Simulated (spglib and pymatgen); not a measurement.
**Er2Mn2O7 in Fd-3m**

Space group Fd-3m, origin choice 1 (No. 227); a = 9.831 Å, b = 9.831 Å, c = 9.831 Å, α = 90.00°, β = 90.00°, γ = 90.00°

```
atom  site  symmetry       x       y       z
----  ----  --------  ------  ------  ------
Er     16d      .-3m  0.6250  0.6250  0.6250
Mn     16c      .-3m  0.1250  0.1250  0.1250
O      48f      2.mm  0.0000  0.0000  0.2043
O       8b      -43m  0.5000  0.5000  0.5000
```

Describe the stacking of atomic layers parallel to (211) and the surface mesh of an ideal cut.

Surface mesh 6.952 Å × 17.028 Å, angle 90.0°, area 118.37 Å². The stacking repeats (up to a lateral shift) every 2.007 Å. Layers (atoms within 0.1 Å grouped), per mesh:

```tsv
layer	height (Å)	atoms	formal charge	gap to next (Å)
1	0.00	O4	-8	0.18
2	0.18	Er2 Mn2	+14	0.18
3	0.37	O4	-8	0.45
4	0.82	O2	-4	0.37
5	1.19	O2 Mn2 Er2	+10	0.37
6	1.55	O2	-4	0.45
```

With formal charges Er +3, Mn +4, O -2: every repeat unit of whole layers carries a dipole, Tasker type III (polar); the ideal cut needs charge compensation.

Coordinates from mp-19256 of the Materials Project (computed, not measured). By spglib and pymatgen, symprec 0.01 Å.
